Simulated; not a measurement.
One start relaxed at several levels (unnamed code in def2-SVP with def2 ECPs; PBE unrestricted, r2SCAN unrestricted, PBE0 unrestricted): [Hf(Cp)2Cl]+, multiplicity 1.

```xyz
22

Hf     0.2986     0.5955     0.0317
C      1.5632    -1.2326     1.0271
C      0.1741    -1.5671     1.1648
C     -0.4582    -0.5804     1.9911
C      0.5412     0.3298     2.4175
C      1.8033    -0.0869     1.8585
H      2.3041    -1.8831     0.6645
H     -0.2577    -2.4829     0.9042
H     -1.4049    -0.6748     2.4113
H      0.4517     1.1168     3.1468
H      2.7492     0.3079     2.0631
C     -1.4923    -0.5232    -1.1880
C     -0.3037    -0.6774    -1.9370
C      0.0766     0.6098    -2.3600
C     -0.8412     1.5731    -1.8567
C     -1.7736     0.8214    -1.1132
H     -2.1497    -1.3519    -0.9072
H      0.0821    -1.5864    -2.4167
H      0.8687     0.8880    -3.1031
H     -0.8696     2.6592    -2.1116
H     -2.7547     1.1774    -0.7539
Cl     1.3928     2.5677     0.0669
```
Charge +1, spin multiplicity 1.

Bonds are judged by distance (1.2 times the sum of covalent radii, 1.32 for bridging hydrogen, 1.5 where pieces are held stiffly; atoms across a flat four-ring of two O, N, S or halogen bridges, and doubly bridged s-block atoms, are not joined).

```
level                                                  first stationary point  lowering from it (kcal/mol)  final structure  point group   C–C bonds (Å)  Cl–Hf bonds (Å)   C–H bonds (Å)  lowest mode (cm⁻¹)  rough cost (core-s, shared machine)
------  ---------------------------------------------------------------------  ---------------------------  ---------------  -----------  --------------  ---------------  --------------  ------------------  -----------------------------------
PBE     very flat minimum (lowest mode 13 cm⁻¹; its symmetry is not resolved)                          0.0       same bonds           C2  1.423 to 1.437            2.368  1.097 to 1.100                  13                                 3000
r2SCAN  very flat minimum (lowest mode 15 cm⁻¹; its symmetry is not resolved)                          0.0       same bonds           C1  1.416 to 1.431            2.364  1.091 to 1.094                  15                                 4000
PBE0    very flat minimum (lowest mode 14 cm⁻¹; its symmetry is not resolved)                          0.0       same bonds           C2               …                …               …                  14                                 4000
```

**Question.** Estimate the withheld PBE0 entries.

**Answer.** 
- PBE0, C–C bonds (Å): 1.413 to 1.426
- PBE0, Cl–Hf bonds (Å): 2.360
- PBE0, C–H bonds (Å): 1.090 to 1.092

No other multiplicity that converged ends lower. At the end point <S²> = 0.00. Spin–orbit coupling is left out, which matters for heavy atoms.
